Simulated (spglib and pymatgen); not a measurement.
Space group P6₃/mmc (No. 194); a = b = 7.060 Å, c = 5.332 Å, α = β = 90.00°, γ = 120.00°

```tsv
atom	site	symmetry	x	y	z
Pm	6h	mm2	0.1786	0.3571	0.2500
Al	2d	-6m2	0.6667	0.3333	0.2500
```

Task: How many optical modes are there at Γ, of which symmetry, and which show in IR and Raman spectra?

Result: Point group 6/mmm, 8 atoms in the primitive cell, 24 modes. Γ = A1g + A2g + 2B1g + E1g + 3E2g + 2A2u + B1u + B2u + 3E1u + E2u. Acoustic: A2u + E1u. IR active: A2u + 2E1u. Raman active: A1g + E1g + 3E2g. Silent: A2g + 2B1g + B1u + B2u + E2u. (Labels as in phonopy's character tables, standard setting.)

The structure is the DFT-relaxed one (GGA, GGA+U or r2SCAN) of Materials Project entry mp-1186496. By spglib and pymatgen, symprec 0.01 Å.
